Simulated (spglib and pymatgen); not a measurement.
Space group Pmmn, origin choice 1 (No. 59); a = 6.4666 Å, b = 9.8236 Å, c = 7.4480 Å, α = β = γ = 90.00°

| atom | site | symmetry | x | y | z |
|---|---|---|---|---|---|
| Cu | 2a | mm2 | 0.0000 | 0.0000 | 0.7952 |
| Cu | 4c | -1 | 0.2500 | 0.2500 | 0.0000 |
| Bi | 2a | mm2 | 0.0000 | 0.0000 | 0.2413 |
| Se | 4e | m.. | 0.0000 | 0.3067 | 0.6154 |
| I | 2b | mm2 | 0.0000 | 0.5000 | 0.1708 |
| O | 8g | 1 | 0.2894 | 0.1649 | 0.2409 |
| O | 4e | m.. | 0.5000 | 0.3643 | 0.0082 |
| O | 4e | m.. | 0.0000 | 0.1327 | 0.5931 |

In the conventional cell, repeated periodically, the I atom at (0.0000, 0.5000, 0.1708) of the first cell is removed; no atom relaxes.

Task: What space group results, and how do the sites split?

Result: Orthorhombic, point group mm2 (order 4, from 8), Pearson symbol oP29. (No energy is implied.) Sites in one of the equivalent settings:

Space group Pmm2 (No. 25); a = 6.467 Å, b = 9.824 Å, c = 7.448 Å, α = β = γ = 90.00°

| atom | site | symmetry | x | y | z |
|---|---|---|---|---|---|
| Cu | 1a | mm2 | 0.0000 | 0.0000 | 0.7952 |
| Cu | 1d | mm2 | 0.5000 | 0.5000 | 0.2048 |
| Cu | 4i | 1 | 0.2500 | 0.2500 | 0.0000 |
| Bi | 1a | mm2 | 0.0000 | 0.0000 | 0.2413 |
| Bi | 1d | mm2 | 0.5000 | 0.5000 | 0.7587 |
| Se | 2h | m.. | 0.5000 | 0.1933 | 0.3846 |
| Se | 2g | m.. | 0.0000 | 0.3067 | 0.6154 |
| I | 1c | mm2 | 0.5000 | 0.0000 | 0.8292 |
| O | 4i | 1 | 0.2106 | 0.3351 | 0.7591 |
| O | 4i | 1 | 0.2894 | 0.1649 | 0.2409 |
| O | 2g | m.. | 0.0000 | 0.1357 | 0.9918 |
| O | 2h | m.. | 0.5000 | 0.3643 | 0.0082 |
| O | 2h | m.. | 0.5000 | 0.3673 | 0.4069 |
| O | 2g | m.. | 0.0000 | 0.1327 | 0.5931 |

The structure is the DFT-relaxed one (GGA, GGA+U or r2SCAN) of Materials Project entry mp-669425. (spglib and pymatgen; tolerance 0.01 Å.)
